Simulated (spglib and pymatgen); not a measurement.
Co2SiGe: monoclinic, a = 4.5341 Å, b = 4.5358 Å, c = 4.5397 Å, α = 90.00°, β = 90.72°, γ = 90.00°.

Task: Compute d for (1 -1 2) and (032) and their interplanar angle.

Result: d(1 -1 2) = 1.845 Å, d(032) = 1.258 Å, angle between normals 83.4°; both lie in the zone [-8 -2 3].

Task: Give the spacings of the planes (001) and (1 0 -1) and the angle between them.

Result: d(001) = 4.539 Å, d(1 0 -1) = 3.228 Å, angle between normals 134.6°; both lie in the zone [010].

Task: Give the spacings of the planes (312) and (-1 3 2) and the angle between them.

Result: d(312) = 1.206 Å, d(-1 3 2) = 1.215 Å, angle between normals 73.3°; both lie in the zone [-2 -4 5].

Coordinates from mp-1226449 of the Materials Project (computed, not measured). Analysis: spglib and pymatgen, 0.01 Å.
